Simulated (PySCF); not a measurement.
(Z)-4-aminobut-2-enenitrile (C₄H₆N₂), SMILES NC/C=C\C#N.

Coordinates come from a B3LYP-D3(BJ)/def2-SVP optimisation. One conformer was computed; it need not be the lowest.

Calculation: PBE/def2-TZVP in PySCF.

Q: Estimate the frontier levels, gap, dipole moment and polarisability. (The exact figures need the calculation; the answer reports its results.)

A: 
```json
{
 "highest_occupied_level": "-5.98 eV",
 "lowest_empty_level": "-2.45 eV",
 "orbital_gap": "3.53 eV",
 "dipole_moment": "3.22 D",
 "quadrupole, principal values (traceless, Buckingham form, about the centre of nuclear charge)": "-18.42, 4.41, 14.00 D·Å",
 "mean_static_polarisability": "63.3 bohr³ (9.38 Å³)",
 "polarisability_principal_values": "43.7, 58.5, 87.6 bohr³"
}
```
